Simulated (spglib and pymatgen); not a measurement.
## Ho6MnTe2 in P-62m

Space group P-62m (No. 189); a = b = 8.215 Å, c = 4.140 Å, α = β = 90.00°, γ = 120.00°

```tsv
atom	site	symmetry	x	y	z
Ho	3g	m2m	0.6051	0.6051	0.5000
Ho	3f	m2m	0.2399	0.2399	0.0000
Mn	1b	-62m	0.0000	0.0000	0.5000
Te	2c	-6..	0.3333	0.6667	0.0000
```

The cell is strained by -3 % along [001]; perpendicular directions and fractional coordinates are kept.

Question: Which space group has the crystal after this change?

Answer: Hexagonal, point group -6m2 (order 12, from 12), Pearson symbol hP9. Geometry alone; nothing is said of energy. Sites in one of the equivalent settings:

Space group P-62m (No. 189); a = b = 8.2150 Å, c = 4.0162 Å, α = β = 90.00°, γ = 120.00°

```json
[
 {"atom": "Ho", "site": "3g", "symmetry": "m2m", "x": "0.6051", "y": "0.6051", "z": "0.5000"},
 {"atom": "Ho", "site": "3f", "symmetry": "m2m", "x": "0.2399", "y": "0.2399", "z": "0.0000"},
 {"atom": "Mn", "site": "1b", "symmetry": "-62m", "x": "0.0000", "y": "0.0000", "z": "0.5000"},
 {"atom": "Te", "site": "2c", "symmetry": "-6..", "x": "0.3333", "y": "0.6667", "z": "0.0000"}
]
```

Structure: Materials Project mp-1079239, relaxed with DFT. Analysis: spglib and pymatgen, 0.01 Å.
